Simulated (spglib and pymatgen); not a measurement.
```cif
data_Pd4Ti2
_chemical_formula_sum 'Ti2 Pd4'
_space_group_name_H-M_alt 'I4/mmm'
_space_group_IT_number 139
_space_group_name_Hall '-I 4 2'
_cell_length_a 3.27480
_cell_length_b 3.27480
_cell_length_c 8.77647
_cell_angle_alpha 90.000
_cell_angle_beta 90.000
_cell_angle_gamma 90.000
loop_
_atom_site_label
_atom_site_type_symbol
_atom_site_symmetry_multiplicity
_atom_site_Wyckoff_symbol
_atom_site_fract_x
_atom_site_fract_y
_atom_site_fract_z
_atom_site_occupancy
Ti1 Ti 2 a 0.00000 0.00000 0.00000 1
Pd1 Pd 4 e 0.00000 0.00000 0.34314 1
```

Q: Compute the powder pattern for Fe Kα radiation (λ = 1.93735 Å).

A: Simulated powder pattern, Fe Kα, λ = 1.93735 Å (kinematic, ideal powder, no thermal factors, no anomalous dispersion; the 30 strongest lines at most, above 1 %, up to 2θ = 90°):

| 2θ (°) | d (Å) | I/Imax (%) | hkl |
|---|---|---|---|
| 25.51 | 4.388 | 3.4 | (002) |
| 36.81 | 3.068 | 22 | (101) |
| 49.46 | 2.316 | 62 | (110) |
| 52.40 | 2.194 | 4.1 | (004) |
| 52.72 | 2.182 | 100 | (103) |
| 56.46 | 2.048 | 1.8 | (112) |
| 72.54 | 1.637 | 20 | (200) |
| 74.92 | 1.593 | 5.9 | (114) |
| 82.94 | 1.463 | 6.2 | (006) |
| 84.22 | 1.445 | 4.5 | (211) |

Structure: Materials Project mp-1018121, relaxed with DFT. By spglib and pymatgen, symprec 0.01 Å.
